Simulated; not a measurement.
The program is run on K2TlGaI6 (Fm-3m, 10 atoms in the cell), and the run fails. The aim is a self-consistent single point with DFT, PBE, plane waves, default PAW files.

Cell that was meant: a = 8.5473 Å, b = 8.5473 Å, c = 8.5473 Å, α = 60.00°, β = 60.00°, γ = 60.00°.

Part of the input:

Input for the program:
```yaml
    - { symbol: I, position: [0.749100, 0.749100, 0.250900] }
basis:
  ecutwfc: 420.0 eV
hamiltonian:
  xc: pbe
  pseudopotentials:
    kind: paw
```

The program printed (abridged):

```
Error: YAML parse error: missing field `kpoints`
```

Problem. From the messages shown, name the fault and mend the input.

Solution. The fault is no k-points given. The sampling of the Brillouin zone has to be given; no usable mesh follows from the cell alone here. To fix it, add the k-points. The program stopped before any SCF iteration.

The sound input it was made from differs as follows (other fixes are possible):
```diff
+kpoints:
+  mp_grid:
+    grid: [4, 4, 4]
```

With that input, the run converged in 7 iterations: free energy E − TS (on the zero of these files) -63387.6983 eV; Fermi level (on the code's own zero) 4.23 eV; pressure 0.26 GPa; largest force (vector length) 0.618 eV/Å (DFT, PBE, plane waves, default PAW files).

On the sound input: the starting cell was generated: these elements placed on a structure prototype, without a prior relaxation; it need not be a known phase or ordering of this composition. The program's pressure includes its estimate of the finite-basis (Pulay) stress. The run gives no clean gap (levels at the Fermi energy touch, overlap or are partly filled at this smearing), which alone does not show that the compound is a metal.
